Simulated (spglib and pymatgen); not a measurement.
## CsYbI3 in Pnma

Space group Pnma (No. 62); a = 8.7846 Å, b = 12.3995 Å, c = 8.5711 Å, α = 90.00°, β = 90.00°, γ = 90.00°

| atom | site | symmetry | x | y | z |
|---|---|---|---|---|---|
| Cs | 4c | .m. | 0.4501 | 0.2500 | 0.0203 |
| Yb | 4a | -1 | 0.0000 | 0.0000 | 0.0000 |
| I | 4c | .m. | 0.0027 | 0.2500 | 0.9444 |
| I | 8d | 1 | 0.2071 | 0.0275 | 0.2947 |

In the conventional cell, repeated periodically, the Cs atom at (0.4501, 0.2500, 0.0203) of the first cell is removed; no atom relaxes.

Task: Which space group has the crystal after this change?

Result: Monoclinic, point group m (order 2, from 8), Pearson symbol mP19. Sites in one of the equivalent settings:

Space group Pm (No. 6); a = 8.5711 Å, b = 12.3995 Å, c = 8.7846 Å, α = β = γ = 90.00°

| atom | site | symmetry | x | y | z |
|---|---|---|---|---|---|
| Cs | 1b | m | 0.4797 | 0.5000 | 0.9501 |
| Cs | 1a | m | 0.5203 | 0.0000 | 0.0499 |
| Cs | 1a | m | 0.9797 | 0.0000 | 0.5499 |
| Yb | 2c | 1 | 0.0000 | 0.2500 | 0.0000 |
| Yb | 2c | 1 | 0.5000 | 0.2500 | 0.5000 |
| I | 1b | m | 0.5556 | 0.5000 | 0.5027 |
| I | 1a | m | 0.4444 | 0.0000 | 0.4973 |
| I | 1a | m | 0.0556 | 0.0000 | 0.9973 |
| I | 1b | m | 0.9444 | 0.5000 | 0.0027 |
| I | 2c | 1 | 0.2947 | 0.2775 | 0.2071 |
| I | 2c | 1 | 0.7053 | 0.2225 | 0.7929 |
| I | 2c | 1 | 0.7947 | 0.2225 | 0.2929 |
| I | 2c | 1 | 0.2053 | 0.2775 | 0.7071 |

The structure is the DFT-relaxed one (GGA, GGA+U or r2SCAN) of Materials Project entry mp-1185576. By spglib and pymatgen, symprec 0.01 Å.
